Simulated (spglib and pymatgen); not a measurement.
Cs4P2Se9: a form to analyse

This cell was written in a non-standard basis with a shifted origin.

```
Cs4P2Se9
1.0
   -9.50605    -0.55232    -3.74715
    4.87875   -18.31740    -5.98361
   -1.86481    16.59284    12.56395
Cs P Se
8 4 18
Direct
  0.45529   0.11905   0.58760
  0.77769   0.27165   0.58760
  0.23499   0.27635   0.89320
  0.26109   0.23065   0.19920
  0.30359   0.72555   0.89320
  0.58349   0.38325   0.19920
  0.80379   0.22595   0.89360
  0.73519   0.77675   0.89360
  0.76609   0.88925   0.40860
  0.75089   0.35885   0.37820
  0.28789   0.14345   0.40860
  0.27269   0.61305   0.37820
  0.11549   0.19335   0.58560
  0.90689   0.29075   0.78860
  0.03299   0.05535   0.34880
  0.92329   0.30895   0.20120
  0.76999   0.67375   0.63600
  0.51169   0.00035   0.99820
  0.07759   0.64455   0.43800
  0.73509   0.69395   0.32000
  0.80849   0.34075   0.46680
  0.13189   0.21155   0.99820
  0.96119   0.85775   0.34880
  0.26879   0.82855   0.15080
  0.30369   0.80835   0.46680
  0.52739   0.68855   0.15080
  0.52709   0.50195   0.78860
  0.23029   0.16155   0.32000
  0.00579   0.44695   0.43800
  0.51139   0.81375   0.63600
```

Task: Reduce this cell to its standard setting and name the space group.

Result: Monoclinic, point group 2/m, Pearson symbol mS60; the primitive cell holds 30 atoms. Sites, in one of the equivalent choices of origin:

Space group C2/c (No. 15); a = 10.2328 Å, b = 10.8039 Å, c = 19.8780 Å, α = γ = 90.00°, β = 93.90°

```csv
atom,site,symmetry,x,y,z
Cs,8f,1,0.4657,0.2501,0.0254
Cs,8f,1,0.1612,0.4029,0.3263
P,8f,1,0.2391,0.4924,0.1229
Se,8f,1,0.1899,0.3024,0.1444
Se,8f,1,0.3707,0.1213,0.3200
Se,8f,1,0.0359,0.0223,0.3488
Se,8f,1,0.2476,0.0367,0.4838
Se,4e,2,0.0000,0.0961,0.7500
```

The structure is the DFT-relaxed one (GGA, GGA+U or r2SCAN) of Materials Project entry mp-569193. Analysis: spglib and pymatgen, 0.01 Å.
